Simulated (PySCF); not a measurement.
Gas-phase reaction: InCl3 + F + H ⇌ InHCl2 + ClF

Method: PySCF energies (xtb for GFN2) plus ideal-gas RRHO corrections (1 bar). † marks an energy on the PBE0/def2-TZVP geometry and frequencies; other levels use their own. MP2 and CCSD(T) freeze the core. Open shells (unrestricted): F (multiplicity 2, electronic degeneracy 6), H (multiplicity 2); the rest are closed-shell singlets. GFN2 has no spin-polarisation term. Spin-orbit splitting is ignored; it lowers the true energy and changes the entropy of F. B3LYP is the form with VWN-RPA correlation. In: scalar-relativistic def2 core potential, no spin-orbit coupling. InHCl2: computed as isolated molecules; such fragments, hydroxides, amides, oligomers or adducts are transient or little studied in the gas. MP2 isn't extrapolated to the basis-set limit; its ΔH°(298 K) is -115.5 kJ in def2-SVP and -160.4 kJ in def2-TZVPP. CCSD(T) isn't extrapolated to the basis-set limit; its ΔH°(298 K) is -123.2 kJ in def2-SVP and -165.5 kJ in def2-TZVPP. The harmonic model lacks anharmonicity and excited electronic states, which grow with temperature; levels with a mode under 35 cm⁻¹ are left out. Soft modes under 120 cm⁻¹ make the harmonic entropy rough for InCl3, InHCl2.

| level | ΔE electronic, kJ | ΔH°(298 K), kJ | ΔS°(298 K), J/K | ΔG°(1200 K), kJ |
|---|---|---|---|---|
| B3LYP/def2-TZVP† | -201 | -190 | -85 | -76 |
| CCSD(T)/def2-SVP† | -134 | -123 | -85 | -9 |
| CCSD(T)/def2-TZVPP† | -177 | -166 | -85 | -52 |
| GFN2-xTB | -273 | -265 | -88 | -148 |
| MP2/def2-TZVPP† | -172 | -160 | -85 | -47 |
| PBE/def2-TZVP† | -221 | -210 | -85 | -96 |
| PBE0/def2-TZVP | -179 | -168 | -85 | -54 |
| LDA/def2-TZVP† | -303 | -292 | -85 | -178 |
| ωB97M-V/def2-TZVP† | -194 | -183 | -85 | -69 |
| ωB97X-V/def2-TZVP† | -190 | -179 | -85 | -65 |
ΔH° is lowest at LDA/def2-TZVP† and highest at CCSD(T)/def2-SVP†. No reference value is set beside these.
